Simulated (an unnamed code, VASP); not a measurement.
# InSbPt: VASP beside the unnamed code, part 2 of 2

One calculation is typed for both programs; each brings its own data sets. How far apart do they land? The cell is generated by rule, not measured, and may not be a known phase. Of the first pair: The two relaxations start from unlike cells of this crystal (the structure described is the unnamed code's start), so only their ends are compared.

VASP 6.6.1 and the unnamed code.

So far: Set-up; VASP: relaxation of cell and atoms, RPBE, pair 1; the unnamed code: relaxation of cell and atoms, RPBE, pair 1; Side by side.

## Step 5: unnamed code: relaxation of cell and atoms, RPBE, pair 2

Level of this step: the unnamed code beside VASP: Kohn-Sham DFT, plane waves, RPBE (unnamed code).

The relaxed volume is the usual yardstick between codes: in a stiff, nearly cubic crystal its relative difference is about their pressure difference at one cell divided by the bulk modulus. Its start cell is another than that of the pair before, and may be another structure of the material.

The cell is taken from a series of runs on this material, whose earlier steps may have relaxed, scaled, displaced or heated it; both programs get it as it stands.

The input, input.yaml:

```yaml
crystal:
  lattice:
    - [4.5747426715, 0.0, 0.0]
    - [-2.2873713358, 3.9618433693, 0.0]
    - [0.0, 0.0, 4.1944242183]
  atoms:
    - { symbol: In, position: [0.0, 0.0, 0.0] }
    - { symbol: Sb, position: [0.6666666667, 0.3333333333, 0.5] }
    - { symbol: Pt, position: [0.3333333333, 0.6666666667, 0.5] }
kpoints:
  mp_grid: { grid: [12, 12, 10] }
hamiltonian:
  xc: rpbe
scf:
  occupations: { method: gaussian, width: 0.1 }
output:
  forces: true
  stress: true
  eigenvalues: true
  write_density: true
  write_potential: true
  elf: true
  volumetric_format: npy
relax:
  adjacent_minimum: "off"
  f_tol: 0.005
  max_steps: 80
  cell: { stress_tol: 0.05 }
```

On the command line:

```sh
$ dft run input.yaml --threads 8 --pin off --max-ram 14336MiB --backend cpu --events-out ev --progress --plain --runs-dir out
```

Numbers of over 12 decimals in the logs are rounded to 6 here.

Output:

```text
[...]
Crystal: 3 atoms, lattice volume = 76.021 Å³
Basis set: ecut = 420 eV, 1473 PW (Γ), exchange–correlation on 64×64×60 points (8 copies of the dense FFT grid, shifted against one another)
Bands: 28, of which v1, the nominal top of the filled ones, is band 23 counted from 1 (22 counted from 0)
Symmetry: 12 space group operations
[...]
--- Relaxed structure (3 steps of the walk, 3 accepted, 1 SCFs on fresh bases) ---
[...]
cell:  # Å, volume = 75.7191 Å³
    - [4.585912, 2.8938094431543325e-11, 0.0]
    - [-2.292956, 3.971516, 0.0]
    - [0.0, 0.0, 4.157414]
  atoms:
    - { symbol: In, position: [0, 0, 0.0] }
    - { symbol: Sb, position: [0.666667, 0.333333, 0.500000] }
    - { symbol: Pt, position: [0.333333, 0.666667, 0.500000] }
[key lines of the parts left out:]
SCF converged after 6 iterations
Free energy (F): -24636.423464 eV
Fermi energy:    11.712639 eV
P = ⅓ Tr σ = -0.0429 GPa (-0.429 kbar)
```

The job ended after 12 s (8 threads of Arm Neoverse V2, shared host; peak memory 0.6 GiB).

## Step 6: VASP: relaxation of cell and atoms, RPBE, pair 2

The same cell, functional, mesh and smearing now go to VASP, with its own data sets.

The input, INCAR:

```
SYSTEM = InSbPt
PREC = Accurate
ENCUT = 500
EDIFF = 1E-07
NELM = 120
ISMEAR = 0
SIGMA = 0.1
LREAL = .FALSE.
ALGO = Normal
GGA = RP
NBANDS = 20
LASPH = .TRUE.
LORBIT = 11
LWAVE = .FALSE.
LCHARG = .FALSE.
ISIF = 3
IBRION = 2
NSW = 80
EDIFFG = -0.005
GGA_COMPAT = .FALSE.
NELMIN = 4
KPAR = 2
```

The input, POSCAR:

```
InSbPt
1.0
    4.5747430000      0.0000000000      0.0000000000
   -2.2873710000      3.9618430000      0.0000000000
    0.0000000000      0.0000000000      4.1944240000
In Sb Pt
1 1 1
Direct
    0.0000000000      0.0000000000      0.0000000000
    0.6666664789      0.3333332492      0.5000000000
    0.3333333025      0.6666667508      0.5000000000
```

The input, KPOINTS:

```
Automatic mesh
0
Gamma
12 12 10
0 0 0
```

The projector-augmented-wave data sets are In_d, Sb and Pt (PBE family, release 64).

On the command line:

```sh
$ mpirun -np 2 vasp_std
```

Output:

```text
[banner, memory and clock lines left out]
running    2 mpi-ranks, on    1 nodes
[...]
[... a notice as in an earlier step ...]

 LDA part: xc-table for (Slater+PW92), standard interpolation
 POSCAR, INCAR and KPOINTS ok, starting setup
[...]
entering main loop
       N       E                     dE             d eps       ncg     rms          rms(c)
DAV:   1     0.209567998512E+03    0.20957E+03   -0.12269E+04  4576   0.143E+03
DAV:   2     0.447902613857E+01   -0.20509E+03   -0.19621E+03  4900   0.352E+02
DAV:   3    -0.112904692390E+02   -0.15769E+02   -0.15270E+02  5448   0.100E+02
DAV:   4    -0.118081131199E+02   -0.51764E+00   -0.51508E+00  5312   0.179E+01
[...]
DAV:  12    -0.116350335109E+02   -0.17875E-05   -0.29856E-06  5004   0.120E-02    0.332E-03
DAV:  13    -0.116350332341E+02    0.27686E-06   -0.28260E-07  5276   0.468E-03    0.114E-03
DAV:  14    -0.116350331585E+02    0.75577E-07   -0.29130E-08  2804   0.137E-03
   1 F= -.11635033E+02 E0= -.11629315E+02  d E =-.116350E+02
[... from here on, the cycles between the ionic steps are left out ...]
   2 F= -.11635190E+02 E0= -.11629511E+02  d E =-.156992E-03
   3 F= -.11635199E+02 E0= -.11629528E+02  d E =-.165550E-03
   4 F= -.11635329E+02 E0= -.11629711E+02  d E =-.130314E-03
   5 F= -.11635523E+02 E0= -.11630090E+02  d E =-.323941E-03
[...]
reached required accuracy - stopping structural energy minimisation
```

Hardware: 2 MPI ranks of Intel Xeon Platinum 8375C at 2.90GHz (Ice Lake), shared host.

OUTCAR, selected parts (step 6):

```text
  Total        0.0003482      0.0003482     -0.0098165      0.0000000      0.0000000      0.0000000
  in kB        0.0073885      0.0073885     -0.2082755      0.0000000      0.0000000      0.0000000
  external PRESSURE =      -0.0644995 kB  Pullay stress =       0.0000000 kB

 POSITION                                       TOTAL-FORCE (eV/Angst)
 -----------------------------------------------------------------------------------
      0.00000      0.00000      0.00000        -0.000000     -0.000000      0.000000
      2.28952      1.32185      2.07932        -0.000000     -0.000000     -0.000000
      0.00000      2.64370      2.07932         0.000000      0.000000     -0.000000
 -----------------------------------------------------------------------------------
    total drift:                                0.000121     -0.000103     -0.000000

  FREE ENERGIE OF THE ION-ELECTRON SYSTEM (eV)
  ---------------------------------------------------
  free  energy   TOTEN  =       -11.6355226494 eV

  energy  without entropy=      -11.6246575151  energy(sigma->0) =      -11.63009008

[... 1 part as in an earlier step ...]

[... 3 further parts left out ...]
[key lines of the parts left out:]
E-fermi :   7.2606
```

## Step 7: Side by side

What differs besides the data sets and the points named for the pairs above, as far as they apply: the data sets hold 46 valence electrons in the unnamed code (on its default PAW (the set named soft_2) files) and 28 in VASP. Total energies have different zeros and are not compared.

The two programs side by side:

```tsv
quantity	unnamed code	VASP	difference
volume (Å³)	75.72	75.51	+0.27 %
edge a after relaxation, in the typed setting (Å)	4.586	4.579	+0.15 %
edge c after relaxation, in the typed setting (Å)	4.157	4.159	-0.03 %
```

## Step 8: unnamed code: relaxation of cell and atoms, RPBE, pair 3

The relaxed volume is the usual yardstick between codes: in a stiff, nearly cubic crystal its relative difference is about their pressure difference at one cell divided by the bulk modulus.

The cell is taken from a series of runs on this material, whose earlier steps may have relaxed, scaled, displaced or heated it; both programs get it as it stands.

The input, input.yaml:

```yaml
crystal:
  lattice:
    - [4.5859121727, 0.0, 0.0]
    - [-2.2929560864, 3.9715164411, 0.0]
    - [0.0, 0.0, 4.1574141953]
  atoms:
    - { symbol: In, position: [0.0, 0.0, 0.0] }
    - { symbol: Sb, position: [0.6666666667, 0.3333333333, 0.5] }
    - { symbol: Pt, position: [0.3333333333, 0.6666666667, 0.5] }
kpoints:
  mp_grid: { grid: [12, 12, 12] }
hamiltonian:
  xc: rpbe
scf:
  occupations: { method: methfessel_paxton, width: 0.2 }
output:
  forces: true
  stress: true
  eigenvalues: true
relax:
  adjacent_minimum: "off"
  f_tol: 0.001
  max_steps: 60
  cell: { stress_tol: 0.01 }
```

On the command line:

```sh
$ dft run input.yaml --threads 8 --pin off --max-ram 14336MiB --backend cpu --events-out ev --progress --plain --runs-dir out
```

Output:

```text
[...]
Crystal: 3 atoms, lattice volume = 75.719 Å³
Basis set: ecut = 420 eV, 1495 PW (Γ), exchange–correlation on 64×64×60 points (8 copies of the dense FFT grid, shifted against one another)
Bands: 28, of which v1, the nominal top of the filled ones, is band 23 counted from 1 (22 counted from 0)
Symmetry: 12 space group operations
[...]
--- Relaxed structure (4 steps of the walk, 4 accepted, 1 SCFs on fresh bases) ---
[...]
cell:  # Å, volume = 75.8072 Å³
    - [4.580331, 2.8832388720562913e-11, 0]
    - [-2.290165, 3.966683, -1.7546031660898655e-19]
    - [0, -1.8367321948798187e-19, 4.172401]
  atoms:
    - { symbol: In, position: [0, 0, 0] }
    - { symbol: Sb, position: [0.666667, 0.333333, 0.500000] }
    - { symbol: Pt, position: [0.333333, 0.666667, 0.500000] }
[key lines of the parts left out:]
SCF converged after 7 iterations
Free energy (F): -24636.420613 eV
Fermi energy:    11.690734 eV
P = ⅓ Tr σ = -0.0013 GPa (-0.013 kbar)
```

Wall time 15 s (8 threads of Arm Neoverse V2, shared host); peak memory 0.62 GiB.

## Step 9: VASP: relaxation of cell and atoms, RPBE, pair 3

The same cell, functional, mesh and smearing now go to VASP, with its own data sets.

Changes to INCAR since step 6:

```diff
@@ -5,4 +5,4 @@
 NELM = 120
-ISMEAR = 0
-SIGMA = 0.1
+ISMEAR = 1
+SIGMA = 0.2
 LREAL = .FALSE.
```

The input, POSCAR:

```
InSbPt
1.0
    4.5859120000      0.0000000000      0.0000000000
   -2.2929560000      3.9715160000      0.0000000000
    0.0000000000      0.0000000000      4.1574140000
In Sb Pt
1 1 1
Direct
    0.0000000000      0.0000000000      0.0000000000
    0.6666667086      0.3333334173      0.5000000000
    0.3333334173      0.6666668345      0.5000000000
```

The input, KPOINTS:

```
Automatic mesh
0
Gamma
12 12 12
0 0 0
```

On the command line:

```sh
$ mpirun -np 2 vasp_std
```

Output:

```text
[... set-up lines as in an earlier step ...]
 entering main loop
       N       E                     dE             d eps       ncg     rms          rms(c)
DAV:   1     0.211637927366E+03    0.21164E+03   -0.12141E+04  5348   0.144E+03
DAV:   2     0.528571586613E+01   -0.20635E+03   -0.19714E+03  5600   0.357E+02
DAV:   3    -0.112815602260E+02   -0.16567E+02   -0.16036E+02  6436   0.103E+02
DAV:   4    -0.118042154355E+02   -0.52266E+00   -0.52120E+00  6124   0.180E+01
[...]
DAV:  12    -0.116321626708E+02   -0.16332E-05   -0.28782E-06  5820   0.119E-02    0.313E-03
DAV:  13    -0.116321624161E+02    0.25464E-06   -0.26107E-07  5928   0.459E-03    0.114E-03
DAV:  14    -0.116321623447E+02    0.71478E-07   -0.29742E-08  3224   0.145E-03
   1 F= -.11632162E+02 E0= -.11631646E+02  d E =-.116322E+02
[... from here on, the cycles between the ionic steps are left out ...]
   2 F= -.11632403E+02 E0= -.11631987E+02  d E =-.240839E-03
   3 F= -.11632528E+02 E0= -.11632075E+02  d E =-.365939E-03
   4 F= -.11632528E+02 E0= -.11632073E+02  d E =-.365934E-03
   5 F= -.11632560E+02 E0= -.11632121E+02  d E =-.313502E-04
   6 F= -.11632619E+02 E0= -.11632230E+02  d E =-.903491E-04
[...]
reached required accuracy - stopping structural energy minimisation
```

From OUTCAR (step 9):

```text
  Total       -0.0007462     -0.0007462      0.0136658      0.0000000     -0.0000000      0.0000000
  in kB       -0.0158193     -0.0158193      0.2897263      0.0000000     -0.0000000      0.0000000
  external PRESSURE =       0.0860293 kB  Pullay stress =       0.0000000 kB

 POSITION                                       TOTAL-FORCE (eV/Angst)
 -----------------------------------------------------------------------------------
      4.57528      0.00000      4.16862         0.000000      0.000000     -0.000000
      2.28764      1.32077      2.08431        -0.000000      0.000000      0.000000
      0.00000      2.64154      2.08431         0.000000     -0.000000      0.000000
 -----------------------------------------------------------------------------------
    total drift:                               -0.000000     -0.000225      0.000000

  FREE ENERGIE OF THE ION-ELECTRON SYSTEM (eV)
  ---------------------------------------------------
  free  energy   TOTEN  =       -11.6326186279 eV

  energy  without entropy=      -11.6314527780  energy(sigma->0) =      -11.63223001

[... 1 part as in an earlier step ...]

[... 3 further parts left out ...]
[key lines of the parts left out:]
E-fermi :   7.2484
```

## Step 10: Comparison

What differs besides the data sets and the points named for the pairs above, as far as they apply: the data sets hold 46 valence electrons in the unnamed code (on its default PAW (the set named soft_2) files) and 28 in VASP. Total energies have different zeros and are not compared.

The two programs side by side:

```tsv
quantity	unnamed code	VASP	difference
volume (Å³)	75.81	75.57	+0.31 %
edge a after relaxation, in the typed setting (Å)	4.580	4.575	+0.11 %
edge c after relaxation, in the typed setting (Å)	4.172	4.169	+0.09 %
```

## Step 11: Results

```json
{
 "difference in volume (relaxation of cell and atoms, RPBE, pair 1)": "0.13 %",
 "difference in volume (relaxation of cell and atoms, RPBE, pair 2)": "0.27 %",
 "difference in volume (relaxation of cell and atoms, RPBE, pair 3)": "0.31 %"
}
```

In words: The difference in volume is 0.31 % (relaxation of cell and atoms, RPBE, pair 3), within the 1.2 % picked in this series as the mark of a large difference, as far as the stopping tolerances let one tell. The data sets hold unlike numbers of valence electrons (46 in the unnamed code and 28 in VASP), so part of the differences may come from the potentials. 2 further pairs of this series are not shown here. How closely two codes agree says nothing of how well the functional describes the real material.

[Lines on the potential files, build, host, timing and source positions are cut from VASP's logs without a mark.]

[Logs are printed without paths, hosts, clocks, repeated set-up lines and the standing remarks that a program may print on its own settings, such as how far it seeks lower states.]

[Hosts, paths, dates, database ids (printed as entryN), source tags and the programs' standing remarks are cut or masked in the printed files.]

[VASP runs that did not converge can be left out without a line of their own.]
